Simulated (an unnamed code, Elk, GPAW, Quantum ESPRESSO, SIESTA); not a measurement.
# One structure in several programs: FeRh (P1, 2 atoms in the cell)

Self-consistent single point, at a second geometry (lattice scaled by 0.98). First geometry:

```xyz
2
Lattice="2.9921 0.0000 0.0000 0.0000 2.9921 0.0000 0.0000 0.0000 2.9921" Properties=species:S:1:pos:R:3 pbc="T T T"
Fe    -0.0133    -0.0092    -0.0163
Rh     1.5094     1.5052     1.5123
```
Moments meant for the start (each program seeds them in its own way; μB, in the order of the atoms Fe Rh): 4.0 1.0.

Shared settings, as the unnamed code writes them: kpoints.mp_grid.grid = 6 6 6; scf.occupations.method = fermi_dirac; scf.occupations.width = 0.1 eV. Potentials and cutoffs stand in the table.

| code | model | ΔF from the first geometry (meV/atom) | pressure (GPa) | largest force (eV/Å) | size of the net moment (μB/atom) | cutoff |
|---|---|---|---|---|---|---|
| Quantum ESPRESSO | PBEsol, GBRV 1.5 ultrasoft (PBESOL) pseudopotentials | 6.3 | 8.05 | 0.312 | 2.04 | 50 Ry |
| SIESTA | GGA PBEsol, numerical atomic orbitals DZP, PseudoDojo PBEsol standard norm-conserving potentials (rewritten from UPF to PSML) | -7.4 | 5.43 | 0.338 | 2.06 | grid 300 Ry |
| unnamed code | PBEsol, default PAW files made with PBE | 1.9 | 6.99 | 0.302 | 1.99 | default |
| Elk | PBEsol, all-electron FP-LAPW, Elk's shipped species files, APW+lo basis with extra local orbitals | -4.7 | – | – | 1.96 | rgkmax 8 |
| GPAW | PBEsol, GPAW PAW datasets PBEsol (made by gpaw-setup) | 11.7 | 8.83 | 0.309 | 1.98 | 800 eV |

A dash marks a value that a program does not give, or that is left out as unsure.

On the unnamed code's run: the magnetic order is the one reached from the typed start; others were not searched systematically.

The spread over the programs that give each value: ΔF from the first geometry within 19.1 meV/atom; pressure within 3.40 GPa; largest force within 0.036 eV/Å; size of the net moment within 0.10 μB/atom.

SIESTA uses small atom-centred bases, whose incompleteness enters pressures, forces and empty levels differently from a plane-wave cutoff. Elk treats all electrons, but the usual bases taken here (sphere radii, linearisation, local orbitals, empty states) were not tested for convergence, so the values are no reference for the others. The unnamed code's pressure is given at a fixed set of plane waves, as the other plane-wave codes print theirs; with its correction for the finite basis it is 7.09 GPa. In the pressure, SIESTA (by 2.62) and the unnamed code (by 1.06) lie more than 1 GPa from the median of the plane-wave programs.

The shared mesh is coarse (it stands for a supercell whose shortest vector is 18 Å), so the values are not converged in it.

The starting cell comes from a database of computed structures (which also holds hypothetical and non-ambient phases and stackings), without a prior relaxation at this level. Its atoms were displaced at random from the sites of space group no. 221. For this run, on top of that: lattice scaled by 0.98.

Keys are those of the unnamed code.
